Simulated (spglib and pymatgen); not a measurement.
**Pd$_{4}$S: one structure**

The cell below is in an arbitrary setting: basis, origin, orientation and order of atoms are not standard.

```
Pd4S
1.0
   -4.76431     4.63840     2.98785
   -4.08422    -3.83076    -0.56558
    3.16593    -3.64271     1.81049
Pd S
8 2
Direct
  0.70898   0.83717   0.87964
  0.58849   0.15283   0.34338
  0.20898   0.65283   0.34338
  0.12475   0.15283   0.17492
  0.08849   0.33717   0.63866
  0.00426   0.83717   0.63866
  0.50426   0.65283   0.17492
  0.62475   0.33717   0.87964
  0.85662   0.49500   0.75915
  0.35662   0.99500   0.75915
```

### Question
Find the space group, the conventional cell and the occupied Wyckoff positions.

### Answer
Tetragonal, point group -42m, Pearson symbol tP10; the primitive cell holds 10 atoms. Sites, in one of the equivalent choices of origin:

Space group P-42₁c (No. 114); a = b = 5.155 Å, c = 5.628 Å, α = β = γ = 90.00°

```csv
atom,site,symmetry,x,y,z
Pd,8e,1,0.3524,0.2319,0.1578
S,2a,-4..,0.0000,0.0000,0.0000
```

Coordinates from mp-7819 of the Materials Project (computed, not measured). (spglib and pymatgen; tolerance 0.01 Å.)
